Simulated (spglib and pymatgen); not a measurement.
# Ce5NiPb3 in P6₃/mcm

Space group P6₃/mcm (No. 193); a = 9.6061 Å, b = 9.6061 Å, c = 6.4198 Å, α = 90.00°, β = 90.00°, γ = 120.00°

```json
[
 {"atom": "Ce", "site": "6g", "symmetry": "m2m", "x": "0.2385", "y": "0.2385", "z": "0.7500"},
 {"atom": "Ce", "site": "4d", "symmetry": "3.2", "x": "0.3333", "y": "0.6667", "z": "0.0000"},
 {"atom": "Ni", "site": "2b", "symmetry": "-3.m", "x": "0.0000", "y": "0.0000", "z": "0.0000"},
 {"atom": "Pb", "site": "6g", "symmetry": "m2m", "x": "0.3954", "y": "0.3954", "z": "0.2500"}
]
```

### Question
Expand the sites to the full conventional cell.

### Answer
18 atoms, in fractional coordinates:

```json
[
 {"atom": "Ce", "x": "0.0000", "y": "0.2385", "z": "0.2500"},
 {"atom": "Ce", "x": "0.0000", "y": "0.7615", "z": "0.7500"},
 {"atom": "Ce", "x": "0.2385", "y": "0.0000", "z": "0.2500"},
 {"atom": "Ce", "x": "0.2385", "y": "0.2385", "z": "0.7500"},
 {"atom": "Ce", "x": "0.7615", "y": "0.0000", "z": "0.7500"},
 {"atom": "Ce", "x": "0.7615", "y": "0.7615", "z": "0.2500"},
 {"atom": "Ce", "x": "0.3333", "y": "0.6667", "z": "0.0000"},
 {"atom": "Ce", "x": "0.3333", "y": "0.6667", "z": "0.5000"},
 {"atom": "Ce", "x": "0.6667", "y": "0.3333", "z": "0.0000"},
 {"atom": "Ce", "x": "0.6667", "y": "0.3333", "z": "0.5000"},
 {"atom": "Ni", "x": "0.0000", "y": "0.0000", "z": "0.0000"},
 {"atom": "Ni", "x": "0.0000", "y": "0.0000", "z": "0.5000"},
 {"atom": "Pb", "x": "0.0000", "y": "0.3954", "z": "0.7500"},
 {"atom": "Pb", "x": "0.0000", "y": "0.6046", "z": "0.2500"},
 {"atom": "Pb", "x": "0.3954", "y": "0.0000", "z": "0.7500"},
 {"atom": "Pb", "x": "0.3954", "y": "0.3954", "z": "0.2500"},
 {"atom": "Pb", "x": "0.6046", "y": "0.0000", "z": "0.2500"},
 {"atom": "Pb", "x": "0.6046", "y": "0.6046", "z": "0.7500"}
]
```

Structure: Materials Project mp-640447, relaxed with DFT. By spglib and pymatgen, symprec 0.01 Å.
